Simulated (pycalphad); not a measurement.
An equivalent pycalphad script:

```python
from pycalphad import Database, equilibrium, calculate, variables as v
import numpy as np
db = Database('COST507.tdb')
comps = ['AL', 'TI', 'VA']
phases = ['AL11TI5', 'AL2TI', 'AL3M_D022', 'ALM_D019', 'ALTI', 'BCC_A2', 'FCC_A1', 'HCP_A3', 'LIQUID']
eq = equilibrium(db, comps, phases, {v.X('TI'): 0.717, v.T: np.arange(2600, 499, -40), v.P: 101325, v.N: 1}, output=['HM', 'SM'])
```

Computed with pycalphad from the COST 507 light-alloy database (1999), at 1 atm. These are 1990s assessments: newer ones move some temperatures and phases. Phase fractions are per mole of atoms. Kinetics are ignored, which matters at the lower temperatures.

Results at three of the temperatures:

```
T = 2600.00 K, P = 101325 Pa, N = 1 mol of atoms
G = -204106 J/mol, H = 74306 J/mol, S = 107.08 J/(mol K)  (SER reference)
chemical potentials (J/mol): Al -222561, Ti -196822
phase             fraction      x(Al)      x(Ti)
LIQUID              1.0000     0.2830     0.7170
```

```
T = 2080.00 K, P = 101325 Pa, N = 1 mol of atoms
G = -150779 J/mol, H = 52376 J/mol, S = 97.67 J/(mol K)  (SER reference)
chemical potentials (J/mol): Al -175151, Ti -141160
phase             fraction      x(Al)      x(Ti)
LIQUID              1.0000     0.2830     0.7170
```

```
T = 1240.00 K, P = 101325 Pa, N = 1 mol of atoms
G = -82743 J/mol, H = -101 J/mol, S = 66.65 J/(mol K)  (SER reference)
chemical potentials (J/mol): Al -116538, Ti -69405
phase             fraction      x(Al)      x(Ti)
ALM_D019            1.0000     0.2830     0.7170
```

Changes of the phase set, refined by bisection:

```
T (°C)       phases above       phases below
------  -----------------  -----------------
1703.7             LIQUID    BCC_A2 + LIQUID
1697.2    BCC_A2 + LIQUID             BCC_A2
1242.2             BCC_A2    BCC_A2 + HCP_A3
1219.3    BCC_A2 + HCP_A3             HCP_A3
1177.1             HCP_A3  ALM_D019 + HCP_A3
1166.9  ALM_D019 + HCP_A3           ALM_D019
```

Database names, with the compositions (at.%) that they take in these runs: ALM_D019: Ti 72 Al 28. BCC_A2 is bcc; HCP_A3 is hcp.
